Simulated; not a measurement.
**7Li NMR of paramagnetic LiFeP3O9**

Wanted: contact shifts and dipolar anisotropies of 7Li, 31P and 17O in paramagnetic LiFeP3O9 at 330 K.

Calculated with an electronic-structure code; DFT, PBEsol+U, plane-wave PAW, default files (PAW set soft_2), collinear spin, scalar-relativistic.

**1. The starting structure**

The cell holds 28 atoms: 2 Fe, 6 P, 18 O and 2 Li. Cell: a = 12.826 Å, b = 6.430 Å, c = 6.444 Å, α = 107.2°, β = 107.1°, γ = 107.8°.

The cell is a computed entry of the Materials Project; it need not be the form that is stable at ambient conditions. The run's cell holds 28 atoms, a multiple of the primitive cell, so that one ion can be reversed against another. The atoms were relaxed beforehand at this level of theory at fixed cell, with all moments parallel.

**2. The ferromagnetic state**

The hyperfine field is read from the state with all Fe moments parallel, which stands for the saturated paramagnet. A Hubbard U holds the open shell closer to the ion than the plain functional does, which changes how much spin reaches the ligands.

input.yaml

```yaml
crystal:
  lattice:
    - [12.82613168, 0.0, 0.0]
    - [-1.96454571, 6.122863, 0.0]
    - [-1.89802214, -2.61396755, 5.57635357]
  atoms:
    - { symbol: Fe, position: [0.4883690504, 0.976535978, 0.9799802895], spin: 4.0 }
    - { symbol: Fe, position: [0.9883690504, 0.976535978, 0.9799802895], spin: 4.0 }
    - { symbol: P, position: [0.4584438226, 0.4896679402, 0.0525820928] }
    - { symbol: P, position: [0.9584438226, 0.4896679402, 0.0525820928] }
    - { symbol: P, position: [0.0252353283, 0.9122495158, 0.4888953703] }
    - { symbol: P, position: [0.5252353283, 0.9122495158, 0.4888953703] }
    - { symbol: P, position: [0.2438944332, 0.0542569889, 0.9132555628] }
    - { symbol: P, position: [0.7438944332, 0.0542569889, 0.9132555628] }
    - { symbol: O, position: [0.448057556, 0.6373364877, 0.2912038422] }
    - { symbol: O, position: [0.948057556, 0.6373364877, 0.2912038422] }
    - { symbol: O, position: [0.4577009481, 0.9568086584, 0.6368883523] }
    - { symbol: O, position: [0.9577009481, 0.9568086584, 0.6368883523] }
    - { symbol: O, position: [0.0373001076, 0.3668053795, 0.1186144595] }
    - { symbol: O, position: [0.5373001076, 0.3668053795, 0.1186144595] }
    - { symbol: O, position: [0.1458075569, 0.8949758024, 0.6403287054] }
    - { symbol: O, position: [0.6458075569, 0.8949758024, 0.6403287054] }
    - { symbol: O, position: [0.1830103384, 0.1225873456, 0.0720513705] }
    - { symbol: O, position: [0.6830103384, 0.1225873456, 0.0720513705] }
    - { symbol: O, position: [0.3203311099, 0.9259157986, 0.9672664947] }
    - { symbol: O, position: [0.8203311099, 0.9259157986, 0.9672664947] }
    - { symbol: O, position: [0.4859316403, 0.6436791773, 0.9245295999] }
    - { symbol: O, position: [0.9859316403, 0.6436791773, 0.9245295999] }
    - { symbol: O, position: [0.0604280892, 0.0745649281, 0.3704279653] }
    - { symbol: O, position: [0.5604280892, 0.0745649281, 0.3704279653] }
    - { symbol: O, position: [0.3203067889, 0.294130959, 0.89328389] }
    - { symbol: O, position: [0.8203067889, 0.294130959, 0.89328389] }
    - { symbol: Li, position: [0.1681772302, 0.3364770403, 0.3366800048] }
    - { symbol: Li, position: [0.6681772302, 0.3364770403, 0.3366800048] }
magnetization:
  spin_polarized: true
kpoints:
  mp_grid: { grid: [3, 5, 5] }
scf:
  lower_state_search: "off"
  occupations: { method: fermi_dirac, width: 0.02 }
hamiltonian:
  xc: pbesol
  hubbard: [{ species: Fe, l: d, u_eff: 4 }]
output:
  efg:
    contact_densities: true
    quadrupole_moments_barn: { O: -0.02558, Li: -0.0401 }
  forces: false
  write_density: true
  write_potential: true
  elf: true
  volumetric_format: npy
```

Run with:

```bash
$ dft run input.yaml --threads 4 --pin off --max-ram 16384MiB --backend cpu --events-out ev --progress --plain --runs-dir out
```

Numbers of over 12 decimals in the logs are rounded to 6 here.

Output:

```text
[a pick of lines, long numbers rounded; other set-up, energy and force rows are left out]
Functional definition: PBEsol
Crystal: 28 atoms, lattice volume = 437.926 Å³
Basis set: ecut = 420 eV, 8563 PW (Γ)
Symmetry: 2 space group operations
Magnetic group: BNS 1.1 (UNI 1), of the structure as read, at distance tolerance 7.6e-5 Å
k-points: 38 of 75 (time reversal used)
Functional: x = pbesol(κ = 0.804, μ = 0.123457), c = pbesol(β = 0.046)
SCF iter   1: F=—  HF=-23887.648717 eV  |F-HF|=—  |Δ(HF+E_count)|=         —  Δρ=2.42e-1 (↑6.62e-2 ↓2.42e-1)  dr2=5.15e2  dr2_m=3.70e1  M=1.335 μB ∫|m|=1.399 μB  β_m=0.30  ethr=3.10e-3  ⟨swp⟩=7.4  Hψ=43540  notcnv=0  defer=680
preconditioner: auto → none  [metal: Δε(μ)=0.000 eV  Ē_g=15.995 eV  σ=0.020 eV  W_gap=0.00  n_scr=96 (ndim 8)  ℏωp=22.2 eV  f_vac=0.245  D(μ)=20.79/eV (n_scr^D=172)  sad-step TF]
SCF iter   2: F=—  HF=-23857.859021 eV  |F-HF|=—  |Δ(HF+E_count)|=    2.98e1  Δρ=6.07e-2 (↑5.68e-2 ↓6.07e-2)  dr2=3.86e1  dr2_m=7.06e-1  M=8.000 μB ∫|m|=8.161 μB  β_m=0.30  ethr=3.10e-3  ⟨swp⟩=4.7  Hψ=26355  notcnv=0  defer=1762
preconditioner: auto → Resta (q_TF=auto, 2.344 Å⁻¹)  ε∞=3.1  [insulator: Δε(μ)=0.134 eV  Ē_g=14.812 eV  σ=0.020 eV  W_gap=0.91  n_scr=96 (ndim 8)  ℏωp=21.3 eV  f_vac=0.244  D(μ)=1.41/eV (n_scr^D=2)  ε∞_Penn≈3.1]
SCF iter   3: F=—  HF=-23849.249200 eV  |F-HF|=—  |Δ(HF+E_count)|=    8.61e0  Δρ=3.57e-2 (↑2.60e-2 ↓3.57e-2)  dr2=1.00e1  dr2_m=4.68e-1  M=8.000 μB ∫|m|=8.077 μB  β_m=0.30  ethr=3.10e-3  ⟨swp⟩=3.6  Hψ=18411  notcnv=0  defer=1905
SCF iter   4: F=—  HF=-23848.204034 eV  |F-HF|=—  |Δ(HF+E_count)|=    1.05e0  Δρ=2.28e-2 (↑1.46e-2 ↓2.28e-2)  dr2=3.58e0  dr2_m=2.70e-1  M=8.000 μB ∫|m|=8.063 μB  β_m=0.49  ethr=3.10e-3  ⟨swp⟩=2.6  Hψ=17802  notcnv=0  defer=1917
SCF iter   5: F=—  HF=-23848.658903 eV  |F-HF|=—  |Δ(HF+E_count)|=   4.55e-1  Δρ=8.63e-3 (↑5.44e-3 ↓8.63e-3)  dr2=6.06e-1  dr2_m=3.24e-2  M=8.000 μB ∫|m|=8.068 μB  β_m=0.58  ethr=2.03e-3  ⟨swp⟩=4.0  Hψ=12950  notcnv=0  defer=1870
SCF iter   6: F=—  HF=-23848.807226 eV  |F-HF|=—  |Δ(HF+E_count)|=   1.48e-1  Δρ=1.60e-3 (↑1.58e-3 ↓1.60e-3)  dr2=4.56e-2  dr2_m=2.13e-3  M=8.000 μB ∫|m|=8.065 μB  β_m=0.68  ethr=3.44e-4  ⟨swp⟩=3.9  Hψ=16885  notcnv=0  defer=1866
SCF iter   7: F=—  HF=-23848.829976 eV  |F-HF|=—  |Δ(HF+E_count)|=   2.28e-2  Δρ=1.04e-3 (↑9.83e-4 ↓1.04e-3)  dr2=1.69e-2  dr2_m=1.44e-4  M=8.000 μB ∫|m|=8.064 μB  β_m=0.66  ethr=2.59e-5  ⟨swp⟩=4.1  Hψ=16967  notcnv=0  defer=1858
SCF iter   8: F=—  HF=-23848.837864 eV  |F-HF|=—  |Δ(HF+E_count)|=   7.89e-3  Δρ=4.01e-4 (↑3.27e-4 ↓4.01e-4)  dr2=2.95e-3  dr2_m=7.05e-5  M=8.000 μB ∫|m|=8.063 μB  β_m=0.83  ethr=9.63e-6  ⟨swp⟩=3.9  Hψ=13502  notcnv=0  defer=1858
SCF iter   9: F=—  HF=-23848.843472 eV  |F-HF|=—  |Δ(HF+E_count)|=   5.61e-3  Δρ=3.66e-4 (↑2.99e-4 ↓3.66e-4)  dr2=1.29e-3  dr2_m=6.10e-5  M=8.000 μB ∫|m|=8.062 μB  β_m=0.76  ethr=1.68e-6  ⟨swp⟩=4.3  Hψ=15464  notcnv=0  defer=1858
SCF iter  10: F=—  HF=-23848.843875 eV  |F-HF|=—  |Δ(HF+E_count)|=   4.03e-4  Δρ=2.36e-4 (↑7.33e-5 ↓2.36e-4)  dr2=1.08e-4  dr2_m=5.77e-5  M=8.000 μB ∫|m|=8.062 μB  β_m=0.88  ethr=7.32e-7  ⟨swp⟩=2.3  Hψ=14284  notcnv=0  defer=1858
[...]
SCF iter  34: F=—  HF=-23848.855133 eV  |F-HF|=—  |Δ(HF+E_count)|=   9.37e-5  Δρ=9.07e-5 (↑2.64e-5 ↓9.07e-5)  dr2=1.82e-5  dr2_m=7.39e-6  M=8.000 μB ∫|m|=8.049 μB  β_m=0.54  ethr=1.27e-8  ⟨swp⟩=3.8  Hψ=18847  notcnv=0  defer=1861
SCF iter  35: F=—  HF=-23848.855163 eV  |F-HF|=—  |Δ(HF+E_count)|=   2.99e-5  Δρ=2.62e-5 (↑1.03e-5 ↓2.62e-5)  dr2=1.94e-6  dr2_m=6.79e-7  M=8.000 μB ∫|m|=8.050 μB  β_m=0.64  ethr=1.04e-8  ⟨swp⟩=2.8  Hψ=14289  notcnv=0  defer=1861
SCF iter  36: F=—  HF=-23848.855142 eV  |F-HF|=—  |Δ(HF+E_count)|=   2.09e-5  Δρ=7.49e-5 (↑7.37e-6 ↓7.49e-5)  dr2=6.29e-6  dr2_m=5.54e-6  M=8.000 μB ∫|m|=8.049 μB  β_m=0.82  ethr=1.10e-9  ⟨swp⟩=4.0  Hψ=21654  notcnv=0  defer=1861  recentre
SCF iter  37: F=—  HF=-23848.855133 eV  |F-HF|=—  |Δ(HF+E_count)|=   9.09e-6  Δρ=5.61e-5 (↑2.71e-6 ↓5.61e-5)  dr2=3.21e-6  dr2_m=3.15e-6  M=8.000 μB ∫|m|=8.050 μB  β_m=0.46  ethr=1.10e-9  ⟨swp⟩=4.5  Hψ=23438  notcnv=0  defer=1861
SCF iter  38: F=—  HF=-23848.855169 eV  |F-HF|=—  |Δ(HF+E_count)|=   3.57e-5  Δρ=7.14e-6 (↑1.70e-6 ↓7.14e-6)  dr2=8.74e-8  dr2_m=4.94e-8  M=8.000 μB ∫|m|=8.049 μB  β_m=0.85  ethr=5.68e-11  ⟨swp⟩=17.8  Hψ=71044  notcnv=0
SCF iter  39: F=—  HF=-23848.855171 eV  |F-HF|=—  |Δ(HF+E_count)|=   1.66e-6  Δρ=6.48e-6 (↑4.35e-6 ↓6.48e-6)  dr2=2.14e-7  dr2_m=3.27e-8  M=8.000 μB ∫|m|=8.049 μB  β_m=0.92  ethr=4.96e-11  ⟨swp⟩=6.9  Hψ=31848  notcnv=0
SCF iter  40: F=—  HF=-23848.855171 eV  |F-HF|=—  |Δ(HF+E_count)|=   6.38e-8  Δρ=7.25e-6 (↑2.25e-6 ↓7.25e-6)  dr2=1.07e-7  dr2_m=4.95e-8  M=8.000 μB ∫|m|=8.049 μB  β_m=0.96  ethr=4.96e-11  ⟨swp⟩=4.0  Hψ=21162  notcnv=0
SCF iter  41: F=—  HF=-23848.855172 eV  |F-HF|=—  |Δ(HF+E_count)|=   8.11e-7  Δρ=6.06e-6 (↑2.71e-6 ↓6.06e-6)  dr2=1.16e-7  dr2_m=3.30e-8  M=8.000 μB ∫|m|=8.049 μB  β_m=0.98  ethr=4.96e-11  ⟨swp⟩=5.8  Hψ=30494  notcnv=0
SCF iter  42: F=—  HF=-23848.855172 eV  |F-HF|=—  |Δ(HF+E_count)|=   2.56e-7  Δρ=5.54e-6 (↑3.07e-6 ↓5.54e-6)  dr2=1.10e-7  dr2_m=2.69e-8  M=8.000 μB ∫|m|=8.049 μB  β_m=0.99  ethr=4.96e-11  ⟨swp⟩=2.8  Hψ=14108  notcnv=0
[...]
electrostatic potential = -615.462733 V   contact ρ = 2141.679637 e/Å³   contact ρ_s (e/Å³): all electrons +0.024637, valence +0.028363
  atom  11  O  V_zz =    +8.782800   η = 0.2325   by run symmetry: allowed   C_q = -5.4324 MHz
            electrostatic potential = -617.201909 V   contact ρ = 2143.199718 e/Å³   contact ρ_s (e/Å³): all electrons +0.467598, valence +0.491065
  atom  12  O  V_zz =    +8.782800   η = 0.2325   by run symmetry: allowed   C_q = -5.4324 MHz
            electrostatic potential = -617.201909 V   contact ρ = 2143.199718 e/Å³   contact ρ_s (e/Å³): all electrons +0.467598, valence +0.491065
  atom  13  O  V_zz =    +8.997633   η = 0.3900   by run symmetry: allowed   C_q = -5.5652 MHz
            electrostatic potential = -616.906899 V   contact ρ = 2142.561795 e/Å³   contact ρ_s (e/Å³): all electrons +0.386824, valence +0.411836
  atom  14  O  V_zz =    +8.997633   η = 0.3900   by run symmetry: allowed   C_q = -5.5652 MHz
            electrostatic potential = -616.906899 V   contact ρ = 2142.561795 e/Å³   contact ρ_s (e/Å³): all electrons +0.386824, valence +0.411836
  atom  15  O  V_zz =   +13.029198   η = 0.4780   by run symmetry: allowed   C_q = -8.0588 MHz
            electrostatic potential = -615.460030 V   contact ρ = 2141.721441 e/Å³   contact ρ_s (e/Å³): all electrons +0.025526, valence +0.028851
  atom  16  O  V_zz =   +13.029198   η = 0.4780   by run symmetry: allowed   C_q = -8.0588 MHz
            electrostatic potential = -615.460030 V   contact ρ = 2141.721441 e/Å³   contact ρ_s (e/Å³): all electrons +0.025526, valence +0.028851
  atom  17  O  V_zz =    +9.009909   η = 0.3829   by run symmetry: allowed   C_q = -5.5728 MHz
            electrostatic potential = -616.903422 V   contact ρ = 2142.532298 e/Å³   contact ρ_s (e/Å³): all electrons +0.391217, valence +0.417517
  atom  18  O  V_zz =    +9.009909   η = 0.3829   by run symmetry: allowed   C_q = -5.5728 MHz
            electrostatic potential = -616.903422 V   contact ρ = 2142.532298 e/Å³   contact ρ_s (e/Å³): all electrons +0.391217, valence +0.417517
  atom  19  O  V_zz =    +8.920805   η = 0.2186   by run symmetry: allowed   C_q = -5.5177 MHz
            electrostatic potential = -617.097537 V   contact ρ = 2143.031293 e/Å³   contact ρ_s (e/Å³): all electrons +0.463204, valence +0.495871
  atom  20  O  V_zz =    +8.920805   η = 0.2186   by run symmetry: allowed   C_q = -5.5177 MHz
            electrostatic potential = -617.097537 V   contact ρ = 2143.031293 e/Å³   contact ρ_s (e/Å³): all electrons +0.463204, valence +0.495871
  atom  21  O  V_zz =    +8.813718   η = 0.1962   by run symmetry: allowed   C_q = -5.4515 MHz
            electrostatic potential = -617.085875 V   contact ρ = 2143.097315 e/Å³   contact ρ_s (e/Å³): all electrons +0.452651, valence +0.485638
  atom  22  O  V_zz =    +8.813718   η = 0.1962   by run symmetry: allowed   C_q = -5.4515 MHz
            electrostatic potential = -617.085875 V   contact ρ = 2143.097315 e/Å³   contact ρ_s (e/Å³): all electrons +0.452651, valence +0.485638
  atom  23  O  V_zz =    +8.916537   η = 0.3805   by run symmetry: allowed   C_q = -5.5151 MHz
            electrostatic potential = -616.953875 V   contact ρ = 2142.587824 e/Å³   contact ρ_s (e/Å³): all electrons +0.370816, valence +0.395814
  atom  24  O  V_zz =    +8.916537   η = 0.3805   by run symmetry: allowed   C_q = -5.5151 MHz
            electrostatic potential = -616.953875 V   contact ρ = 2142.587824 e/Å³   contact ρ_s (e/Å³): all electrons +0.370816, valence +0.395814
  atom  25  O  V_zz =   +12.956324   η = 0.4914   by run symmetry: allowed   C_q = -8.0138 MHz
            electrostatic potential = -615.444709 V   contact ρ = 2141.754969 e/Å³   contact ρ_s (e/Å³): all electrons +0.032663, valence +0.036819
  atom  26  O  V_zz =   +12.956324   η = 0.4914   by run symmetry: allowed   C_q = -8.0138 MHz
            electrostatic potential = -615.444709 V   contact ρ = 2141.754969 e/Å³   contact ρ_s (e/Å³): all electrons +0.032663, valence +0.036819
  atom  27  Li V_zz =    +0.204661   η = 0.0954   by run symmetry: allowed   C_q = -0.1984 MHz
            electrostatic potential = -164.317645 V   contact ρ = 92.874066 e/Å³   contact ρ_s (e/Å³): all electrons -0.001635, valence -0.001702
  atom  28  Li V_zz =    +0.204661   η = 0.0954   by run symmetry: allowed   C_q = -0.1984 MHz
            electrostatic potential = -164.317645 V   contact ρ = 92.874066 e/Å³   contact ρ_s (e/Å³): all electrons -0.001635, valence -0.001702
--- Band table (eV; the first three rows and the last of 76) ---
  k-point 0 ↑: bands = ["-85.4979", "-85.4979", "-52.6482", "-52.6482", "-51.5863", "-51.5863", "-50.7868", "-50.7868", "-41.6689", "-41.6689", "-20.5081", "-20.1313", "-20.0943", "-19.1100", "-19.0983", "-18.0390", "-17.9147", "-17.2674", "-17.2437", "-17.0621", "-17.0199", "-16.9694", "-16.5817", "-16.5523", "-16.5066", "-16.4904", "-16.4246", "-16.4184", "-9.8571", "-8.9882", "-8.9790", "-7.5186", "-7.4029", "-6.5 [...]
  k-point 1 ↑: bands = ["-85.4979", "-85.4979", "-52.6482", "-52.6482", "-51.5863", "-51.5863", "-50.7868", "-50.7868", "-41.6689", "-41.6689", "-20.4433", "-20.3496", "-19.7721", "-19.5559", "-18.6320", "-18.4109", "-17.6231", "-17.4785", "-17.1277", "-17.1058", "-16.9975", "-16.9411", "-16.5915", "-16.5572", "-16.5079", "-16.5015", "-16.4249", "-16.4158", "-9.7052", "-9.5139", "-8.3476", "-8.0742", "-6.9353", "-6.7 [...]
  k-point 2 ↑: bands = ["-85.4979", "-85.4979", "-52.6482", "-52.6482", "-51.5863", "-51.5863", "-50.7868", "-50.7868", "-41.6689", "-41.6689", "-20.4698", "-20.2548", "-19.9463", "-19.3508", "-18.8811", "-18.1878", "-17.7795", "-17.3774", "-17.1983", "-17.0990", "-16.9461", "-16.9076", "-16.6159", "-16.5653", "-16.5264", "-16.4915", "-16.4380", "-16.4069", "-9.8157", "-9.2898", "-8.7073", "-7.7414", "-7.2096", "-6.6 [...]
  k-point 37 ↓: bands = ["-81.2611", "-81.2611", "-47.9042", "-47.9042", "-47.5172", "-47.5172", "-47.1730", "-47.1730", "-41.6699", "-41.6699", "-20.4022", "-20.3574", "-19.7006", "-19.6097", "-18.5328", "-18.4659", "-17.5354", "-17.4842", "-17.1122", "-17.0681", "-16.9408", "-16.8587", "-16.5433", "-16.5268", "-16.4559", "-16.4315", "-16.3657", "-16.3543", "-9.6231", "-9.5524", "-8.2016", "-8.1997", "-6.8357", "-6. [...]
Occupation matrices written to <dir>
[key lines of the parts left out:]
SCF converged after 43 iterations
Magnetization: 8.0000 μB (92.0000 up, 84.0000 down)
Free energy (F): -23848.855174 eV
Fermi energy:    4.312584 eV
```

It took 8.1 min on 4 threads of Intel Xeon 6975P-C (Granite Rapids), shared host; peak memory 3.9 GiB; 31 min of CPU time.

The cell holds 8.00 μB on 2 Fe, so S = 2.00. The contact field is B = (2μ₀/3) μB ρ_s, 7.769 T for 1 e/Å³, and A_iso = γB/(2πS) sums over all ions. The valence part leaves out the polarisation of the shells that the files keep in the core (H has none; for Li and Na most or all inner electrons count as valence):

```
site  atom  atoms in cell                            links to Fe  field (T)  valence part (T)  A_iso (MHz)
  Li    27              2          1 Fe through links of 75° (3)    -0.0127           -0.0132       -0.105
P(1)     3              2  2 Fe through links of 128 to 130° (2)       1.53              1.50         13.2
P(2)     5              2  2 Fe through links of 127 to 131° (2)       1.31              1.29         11.3
P(3)     7              2  2 Fe through links of 128 to 132° (2)       1.63              1.60         14.1
O(1)     9              2                     no Fe within 3.2 Å      0.191             0.220       -0.553
O(2)    11              2               bonded to 1 Fe at 2.09 Å       3.63              3.82        -10.5
O(3)    13              2               bonded to 1 Fe at 2.21 Å       3.01              3.20        -8.68
O(4)    15              2                     no Fe within 3.2 Å      0.198             0.224       -0.573
O(5)    17              2               bonded to 1 Fe at 2.20 Å       3.04              3.24        -8.78
O(6)    19              2               bonded to 1 Fe at 2.05 Å       3.60              3.85        -10.4
O(7)    21              2               bonded to 1 Fe at 2.05 Å       3.52              3.77        -10.2
O(8)    23              2               bonded to 1 Fe at 2.22 Å       2.88              3.08        -8.32
O(9)    25              2                     no Fe within 3.2 Å      0.254             0.286       -0.733
```

Spin density in the ac plane at fractional y = 0.926, with atoms of P and O within 0.2 Å of it.

Ten even steps from '0' (0.0 e/Å³) to '9' (4.6 e/Å³), each cell a mean:
```
510000000000000159610000000000000159
200000000000000024200000000000000024
000000000000000001000000000000000001
000000000000000000000000000000000000
000000000000000000000000000000000000
000000000000000000000000000000000000
000000000000000000000000000000000000
000000000000000000000000000000000000
000000000000000000000000000000000000
000000000000000000000000000000000000
000000000000000000000000000000000000
000000000000000000000000000000000000
000000000000000000000000000000000000
000000000000000000000000000000000000
000000000000000000000000000000000000
000000000000000000000000000000000000
100000000000000000100000000000000000
410000000000000024410000000000000014
```
Columns run along a (12.8 Å), rows up along c (6.4 Å). Atoms in or near the plane, at fractional coordinates: P at (0.03, 0.49), P at (0.53, 0.49), O at (0.46, 0.64), O at (0.96, 0.64), O at (0.15, 0.64), O at (0.65, 0.64), O at (0.32, 0.97), O at (0.82, 0.97).

(Continued in part 2 of 2.)

[Logs are printed without paths, hosts, clocks, repeated set-up lines and the standing remarks that a program may print on its own settings, such as how far it seeks lower states.]

[Hosts, paths, dates, database ids (printed as entryN), source tags and the programs' standing remarks are cut or masked in the printed files.]
